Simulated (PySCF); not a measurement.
Gas-phase reaction: 2 SnF3 → SnF4 + SnF2

Energies from PySCF, thermal terms from the rigid-rotor harmonic-oscillator model, ideal gas at 1 bar. † marks an energy on the PBE0/def2-TZVP geometry and frequencies; other levels use their own. CCSD(T) freezes the core. Open shells (unrestricted): SnF3 (multiplicity 2); the rest are closed-shell singlets. B3LYP is the form with VWN-RPA correlation. Sn: scalar-relativistic def2 core potential, no spin-orbit coupling. SnF3: computed as isolated molecules; such fragments, hydroxides, amides, oligomers or adducts are transient or little studied in the gas. CCSD(T) isn't extrapolated to the basis-set limit.

```csv
level,"ΔH°(298 K), kJ"
B3LYP/def2-TZVP†,(withheld)
BLYP/def2-TZVP†,(withheld)
CCSD(T)/def2-SVP†,-194
CCSD(T)/def2-TZVPP†,-203
M06-2X/def2-TZVP†,-165
PBE0/def2-QZVP†,-176
PBE0/def2-TZVP,(withheld)
r2SCAN/def2-TZVP†,(withheld)
LDA/def2-TZVP†,-179
ωB97M-V/def2-TZVP†,-188
```

Question: Fill in the missing entries.

Answer: 
- B3LYP/def2-TZVP†, ΔH°(298 K), kJ: -180
- BLYP/def2-TZVP†, ΔH°(298 K), kJ: -169
- PBE0/def2-TZVP, ΔH°(298 K), kJ: -175
- r2SCAN/def2-TZVP†, ΔH°(298 K), kJ: -162
